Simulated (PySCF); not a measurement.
Gas-phase reaction: 2 Al + 4 HF + 2 H₂O → 2 AlF₂OH + 3 H₂

Computed with PySCF (xtb for GFN2) and rigid-rotor harmonic-oscillator thermochemistry at 1 bar. † marks an energy on the PBE0/def2-TZVP geometry and frequencies; other levels use their own. CCSD(T) freezes the core. Open shells (unrestricted): Al (multiplicity 2); the rest are closed-shell singlets. GFN2 has no spin-polarisation term. Spin-orbit splitting is ignored; it lowers the true energy and changes the entropy of Al. AlF₂OH: computed as isolated molecules; such fragments, hydroxides, amides, oligomers or adducts are transient or little studied in the gas. CCSD(T) isn't extrapolated to the basis-set limit.

```json
[
 {"level": "BLYP/def2-TZVP†", "ΔH°(298 K), kJ": "-1356"},
 {"level": "CCSD(T)/def2-SVP†", "ΔH°(298 K), kJ": "?"},
 {"level": "GFN2-xTB", "ΔH°(298 K), kJ": "-2048"},
 {"level": "M06-2X/def2-TZVP†", "ΔH°(298 K), kJ": "?"},
 {"level": "PBE0/def2-QZVP†", "ΔH°(298 K), kJ": "?"},
 {"level": "PBE0/def2-TZVP", "ΔH°(298 K), kJ": "-1327"},
 {"level": "ωB97M-V/def2-TZVP†", "ΔH°(298 K), kJ": "?"},
 {"level": "ωB97X-V/def2-TZVP†", "ΔH°(298 K), kJ": "-1410"}
]
```

Q: Complete the blanks.

A: 
- CCSD(T)/def2-SVP†, ΔH°(298 K), kJ: -1331
- M06-2X/def2-TZVP†, ΔH°(298 K), kJ: -1416
- PBE0/def2-QZVP†, ΔH°(298 K), kJ: -1301
- ωB97M-V/def2-TZVP†, ΔH°(298 K), kJ: -1395
